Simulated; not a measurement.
The lowest singlet and triplet of C2H4 (SMILES [CH]C); geometries from B3LYP-D3(BJ)/def2-TZVP, each state relaxed from the structure named, with no frequency check.
Singlet (charge 0, multiplicity 1):
```xyz
6

C      0.7592    -0.4155     0.0414
C     -0.5569     0.1806    -0.0839
H      1.4807     0.4228     0.1017
H     -0.6487     0.2931     1.0300
H     -1.3622    -0.4943    -0.3768
H     -0.6836     1.1877    -0.4998
```
Triplet (charge 0, multiplicity 3):
```xyz
6

C      0.79330    -0.28875    -0.10908
C     -0.59406     0.13850     0.04367
H      1.75275     0.14105     0.14000
H     -0.86476     0.29820     1.09750
H     -1.28308    -0.61378    -0.35218
H     -0.80033     1.07602    -0.49286
```

A positive gap puts the triplet lower; no zero-point energy. R- takes a restricted singlet. The triplet is unrestricted in single-reference levels. Active spaces average the two states.

Correlated levels freeze the cores.

Run with an electronic-structure code (Gaussian orbitals).

R-PBE/def2-TZVPP gives 6.92 kcal/mol for the gap E(singlet) − E(triplet), adiabatic.

Task: Predict the shift from PBE, with its sign, for: R-r2SCAN/def2-TZVPP, R-B3LYP/def2-TZVPP, R-wB97M-V/def2-TZVPP, R-B2PLYP/def2-TZVPP, R-MP2/cc-pVQZ, R-CCSD(T)/cc-pVQZ, SC-NEVPT2 on SA-CASSCF(2,2)/cc-pVQZ, FIC-MRCISD+Q on SA-CASSCF(2,2)/cc-pVTZ.

Result: R-r2SCAN/def2-TZVPP 6.36; R-B3LYP/def2-TZVPP -2.19; R-wB97M-V/def2-TZVPP -5.30; R-B2PLYP/def2-TZVPP -1.86; R-MP2/cc-pVQZ -0.83; R-CCSD(T)/cc-pVQZ -3.38; SC-NEVPT2 on SA-CASSCF(2,2)/cc-pVQZ -2.06; FIC-MRCISD+Q on SA-CASSCF(2,2)/cc-pVTZ -2.21 kcal/mol. 1 of 8 lie above PBE; the widest gap is to R-r2SCAN/def2-TZVPP.

Doubts at one or more of the structures used: a restricted determinant that unrestricted orbitals would lower (R-PBE/def2-TZVPP, R-r2SCAN/def2-TZVPP, R-B3LYP/def2-TZVPP, R-B2PLYP/def2-TZVPP, R-MP2/cc-pVQZ, R-CCSD(T)/cc-pVQZ).

The program is an electronic-structure code.
